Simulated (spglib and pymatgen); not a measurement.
## KAu(IO₃)₄: one structure

This cell was written in a non-standard basis with a shifted origin.

```yaml
crystal:
  lattice:
    - [4.39660, -4.95268, 3.37248]
    - [-6.75854, -1.42859, 7.55850]
    - [-5.03080, -5.55315, 4.04446]
  atoms:
    - { symbol: Au, position: [0.18016, 0.36394, 0.76533] }
    - { symbol: I, position: [0.54216, 0.79404, 0.00083] }
    - { symbol: I, position: [0.87996, 0.51984, 0.45013] }
    - { symbol: I, position: [0.81816, 0.43204, 0.03163] }
    - { symbol: I, position: [0.48036, 0.82004, 0.46853] }
    - { symbol: K, position: [0.18016, 0.17324, 0.45603] }
    - { symbol: O, position: [0.13236, 0.72064, 0.10493] }
    - { symbol: O, position: [0.22796, 0.76844, 0.66453] }
    - { symbol: O, position: [0.38496, 0.44634, 0.45283] }
    - { symbol: O, position: [0.48036, 0.97564, 0.12573] }
    - { symbol: O, position: [0.94656, 0.24524, 0.78703] }
    - { symbol: O, position: [0.97536, 0.24154, 0.11783] }
    - { symbol: O, position: [0.78496, 0.28844, 0.37963] }
    - { symbol: O, position: [0.87996, 0.67544, 0.48173] }
    - { symbol: O, position: [0.57596, 0.21894, 0.21963] }
    - { symbol: O, position: [0.57536, 0.68364, 0.90683] }
    - { symbol: O, position: [0.41376, 0.47884, 0.74743] }
    - { symbol: O, position: [0.78436, 0.82314, 0.99683] }
```

Q: Determine the space group and list the independent atoms.

A: Monoclinic, point group 2, Pearson symbol mS36; the primitive cell holds 18 atoms. Sites, in one of the equivalent choices of origin:

Space group C2 (No. 5); a = 13.7326 Å, b = 5.6873 Å, c = 8.5149 Å, α = γ = 90.00°, β = 108.99°

| atom | site | symmetry | x | y | z |
|---|---|---|---|---|---|
| K | 2a | 2 | 0.0000 | 0.9881 | 0.0000 |
| Au | 2b | 2 | 0.5000 | 0.2974 | 0.5000 |
| I | 4c | 1 | 0.1501 | 0.4914 | 0.3407 |
| I | 4c | 1 | 0.3190 | 0.0483 | 0.1656 |
| O | 4c | 1 | 0.1501 | 0.3358 | 0.5279 |
| O | 4c | 1 | 0.0239 | 0.4168 | 0.1963 |
| O | 4c | 1 | 0.3832 | 0.2993 | 0.5970 |
| O | 4c | 1 | 0.1979 | 0.1403 | 0.1907 |
| O | 4c | 1 | 0.1976 | 0.6753 | 0.0388 |
| O | 4c | 1 | 0.3976 | 0.3174 | 0.2699 |

Structure: Materials Project mp-1105366, relaxed with DFT. Analysis: spglib and pymatgen, 0.01 Å.
